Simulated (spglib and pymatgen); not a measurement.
Space group Pnma (No. 62); a = 6.546 Å, b = 12.521 Å, c = 6.738 Å, α = 90.00°, β = 90.00°, γ = 90.00°

| atom | site | symmetry | x | y | z |
|---|---|---|---|---|---|
| Hf | 8d | 1 | 0.0064 | 0.0931 | 0.8301 |
| Si | 4c | .m. | 0.0325 | 0.2500 | 0.1226 |
| Si | 4c | .m. | 0.2004 | 0.7500 | 0.3634 |
| Si | 8d | 1 | 0.1661 | 0.0431 | 0.4594 |
| Mo | 4c | .m. | 0.1680 | 0.2500 | 0.5148 |
| Mo | 8d | 1 | 0.3300 | 0.1230 | 0.1645 |

Task: Decompose the zone-centre vibrations into irreducible representations and say which are IR or Raman active.

Result: Point group mmm, 36 atoms in the primitive cell, 108 modes. Γ = 15Ag + 12B1g + 15B2g + 12B3g + 12Au + 15B1u + 12B2u + 15B3u. Acoustic: B1u + B2u + B3u. IR active: 14B1u + 11B2u + 14B3u. Raman active: 15Ag + 12B1g + 15B2g + 12B3g. Silent: 12Au. (Labels as in phonopy's character tables, standard setting.)

Task: Can this crystal be polar, piezoelectric or chiral, and how many independent tensor components has it?

Result: 
```
Property                                                                                Value
------------------------  -------------------------------------------------------------------
Point group                                                                               mmm
Centre of inversion                                                                       yes
Chiral (Sohncke) group                                                                     no
Spontaneous polarisation                                                            forbidden
Dielectric tensor                                       3 independent; non-zero ε11, ε22, ε33
Piezoelectric tensor                                                                 all zero
Elastic tensor            9 independent; non-zero C11, C12, C13, C22, C23, C33, C44, C55, C66
```

(Cartesian frame: a along x, b in the xy plane; Voigt indices.)

Structure: Materials Project mp-1212445, relaxed with DFT. Worked out with spglib and pymatgen to 0.01 Å.
